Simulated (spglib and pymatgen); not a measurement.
# Ba₃Ta₂ZnO₉ in P-3m1

Space group P-3m1 (No. 164); a = b = 5.8522 Å, c = 7.1850 Å, α = β = 90.00°, γ = 120.00°

```tsv
atom	site	symmetry	x	y	z
Ba	2d	3m.	0.6667	0.3333	0.3378
Ba	1a	-3m.	0.0000	0.0000	0.0000
Ta	2d	3m.	0.3333	0.6667	0.1750
Zn	1b	-3m.	0.0000	0.0000	0.5000
O	6i	.m.	0.1728	0.3456	0.3228
O	3e	.2/m.	0.0000	0.5000	0.0000
```

Problem. Expand the sites to the full conventional cell.

Solution. 15 atoms, in fractional coordinates:

| atom | x | y | z |
|---|---|---|---|
| Ba | 0.3333 | 0.6667 | 0.6622 |
| Ba | 0.6667 | 0.3333 | 0.3378 |
| Ba | 0.0000 | 0.0000 | 0.0000 |
| Ta | 0.3333 | 0.6667 | 0.1750 |
| Ta | 0.6667 | 0.3333 | 0.8250 |
| Zn | 0.0000 | 0.0000 | 0.5000 |
| O | 0.1728 | 0.3456 | 0.3228 |
| O | 0.1728 | 0.8272 | 0.3228 |
| O | 0.3456 | 0.1728 | 0.6772 |
| O | 0.6544 | 0.8272 | 0.3228 |
| O | 0.8272 | 0.1728 | 0.6772 |
| O | 0.8272 | 0.6544 | 0.6772 |
| O | 0.0000 | 0.5000 | 0.0000 |
| O | 0.5000 | 0.0000 | 0.0000 |
| O | 0.5000 | 0.5000 | 0.0000 |

Coordinates from mp-1214475 of the Materials Project (computed, not measured). By spglib and pymatgen, symprec 0.01 Å.
